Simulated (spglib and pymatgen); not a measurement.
Space group I-43d (No. 220); a = b = c = 10.017 Å, α = β = γ = 90.00°

```json
[
 {"atom": "Ce", "site": "12a", "symmetry": "-4..", "x": "0.0000", "y": "0.2500", "z": "0.3750"},
 {"atom": "Bi", "site": "16c", "symmetry": ".3.", "x": "0.0849", "y": "0.0849", "z": "0.0849"},
 {"atom": "Pd", "site": "12b", "symmetry": "-4..", "x": "0.1250", "y": "0.5000", "z": "0.2500"}
]
```

Problem. Expand the sites to the full conventional cell.

Solution. 40 atoms, in fractional coordinates:

| atom | x | y | z |
|---|---|---|---|
| Ce | 0.0000 | 0.2500 | 0.3750 |
| Ce | 0.0000 | 0.7500 | 0.1250 |
| Ce | 0.1250 | 0.0000 | 0.7500 |
| Ce | 0.2500 | 0.3750 | 0.0000 |
| Ce | 0.2500 | 0.6250 | 0.5000 |
| Ce | 0.3750 | 0.0000 | 0.2500 |
| Ce | 0.5000 | 0.2500 | 0.6250 |
| Ce | 0.5000 | 0.7500 | 0.8750 |
| Ce | 0.6250 | 0.5000 | 0.2500 |
| Ce | 0.7500 | 0.1250 | 0.0000 |
| Ce | 0.7500 | 0.8750 | 0.5000 |
| Ce | 0.8750 | 0.5000 | 0.7500 |
| Bi | 0.0849 | 0.0849 | 0.0849 |
| Bi | 0.0849 | 0.9151 | 0.4151 |
| Bi | 0.1651 | 0.3349 | 0.6651 |
| Bi | 0.1651 | 0.6651 | 0.8349 |
| Bi | 0.3349 | 0.3349 | 0.3349 |
| Bi | 0.3349 | 0.6651 | 0.1651 |
| Bi | 0.4151 | 0.0849 | 0.9151 |
| Bi | 0.4151 | 0.9151 | 0.5849 |
| Bi | 0.5849 | 0.4151 | 0.9151 |
| Bi | 0.5849 | 0.5849 | 0.5849 |
| Bi | 0.6651 | 0.1651 | 0.3349 |
| Bi | 0.6651 | 0.8349 | 0.1651 |
| Bi | 0.8349 | 0.1651 | 0.6651 |
| Bi | 0.8349 | 0.8349 | 0.8349 |
| Bi | 0.9151 | 0.4151 | 0.0849 |
| Bi | 0.9151 | 0.5849 | 0.4151 |
| Pd | 0.0000 | 0.2500 | 0.8750 |
| Pd | 0.0000 | 0.7500 | 0.6250 |
| Pd | 0.1250 | 0.5000 | 0.2500 |
| Pd | 0.2500 | 0.1250 | 0.5000 |
| Pd | 0.2500 | 0.8750 | 0.0000 |
| Pd | 0.3750 | 0.5000 | 0.7500 |
| Pd | 0.5000 | 0.2500 | 0.1250 |
| Pd | 0.5000 | 0.7500 | 0.3750 |
| Pd | 0.6250 | 0.0000 | 0.7500 |
| Pd | 0.7500 | 0.3750 | 0.5000 |
| Pd | 0.7500 | 0.6250 | 0.0000 |
| Pd | 0.8750 | 0.0000 | 0.2500 |

Coordinates from mp-582142 of the Materials Project (computed, not measured). By spglib and pymatgen, symprec 0.01 Å.
